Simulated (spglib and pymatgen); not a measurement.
A powder of KRb3CdCl6 is trigonal.

Simulated powder pattern, Ag Kα, λ = 0.560885 Å (kinematic, ideal powder, no thermal factors, no anomalous dispersion; the 18 strongest lines at most, above 1 %, up to 2θ = 30°):

| 2θ (°) | I/Imax (%) |
|---|---|
| 5.05 | 17 |
| 5.10 | 70 |
| 8.07 | 55 |
| 8.75 | 81 |
| 10.22 | 40 |
| 10.73 | 62 |
| 11.33 | 46 |
| 11.40 | 61 |
| 11.91 | 100 |
| 12.59 | 15 |
| 13.58 | 21 |
| 15.26 | 53 |
| 16.17 | 20 |
| 17.55 | 22 |
| 18.11 | 17 |
| 19.31 | 17 |
| 22.19 | 33 |
| 26.63 | 17 |

**Question.** Assign Miller indices and find the cell.

**Answer.** Centring R, a = 12.738 Å, b = 12.738 Å, c = 15.341 Å, α = 90.00°, β = 90.00°, γ = 120.00°. Lines: 5.05° (1 1 -2 0), 5.10° (0 1 -1 2), 8.07° (1 1 -2 3), 8.75° (3 0 -3 0), 10.22° (0 2 -2 4), 10.73° (1 3 -4 1), 11.33° (3 1 -4 2), 11.40° (2 1 -3 4), 11.91° (2 2 -4 3), 12.59° (0006), 13.58° (1 1 -2 6), 15.26° (3 2 -5 4), 16.17° (2 2 -4 6), 17.55° (6 0 -6 0), 18.11° (1 3 -4 7), 19.31° (1 6 -7 1), 22.19° (3 5 -8 4)+(7 0 -7 4), 26.63° (5 3 -8 8)+(0 7 -7 8). The structure behind the pattern has space group R-3c, hexagonal axes (No. 167); the lines alone need not fix it.

Coordinates from mp-570158 of the Materials Project (computed, not measured). Analysis: spglib and pymatgen, 0.01 Å.
